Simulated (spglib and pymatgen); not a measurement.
# Bi2O3: a form to analyse

```cif
data_Bi8O12
_chemical_formula_sum 'Bi8 O12'
_space_group_name_H-M_alt 'P63mc'
_space_group_IT_number 186
_space_group_name_Hall 'P 6c -2c'
_cell_length_a 7.67071
_cell_length_b 7.67071
_cell_length_c 5.92564
_cell_angle_alpha 90.000
_cell_angle_beta 90.000
_cell_angle_gamma 120.000
loop_
_atom_site_label
_atom_site_type_symbol
_atom_site_symmetry_multiplicity
_atom_site_Wyckoff_symbol
_atom_site_fract_x
_atom_site_fract_y
_atom_site_fract_z
_atom_site_occupancy
Bi1 Bi 6 c 0.17602 0.35204 0.22670 1
Bi2 Bi 2 b 0.66667 0.33333 0.22793 1
O1 O 6 c 0.53809 0.07617 0.00772 1
O2 O 6 c 0.25566 0.12783 0.33595 1
```

Task: Treat the ions as point charges Bi +3, O -2: what are the Madelung potentials and the lattice sum per formula unit?

Result: Ewald energy -148.48 eV per Bi2O3 (-14326 kJ/mol). Potentials: Bi (6c) -29.83 V, Bi (2b) -28.66 V, O (6c at 0.538, 0.076, 0.008) 20.94 V, O (6c at 0.256, 0.128, 0.336) 18.97 V (zero of potential: the cell average). This is the point-charge term alone, without repulsion, polarisation or covalency.

Coordinates from mp-1188316 of the Materials Project (computed, not measured). Analysis: spglib and pymatgen, 0.01 Å.
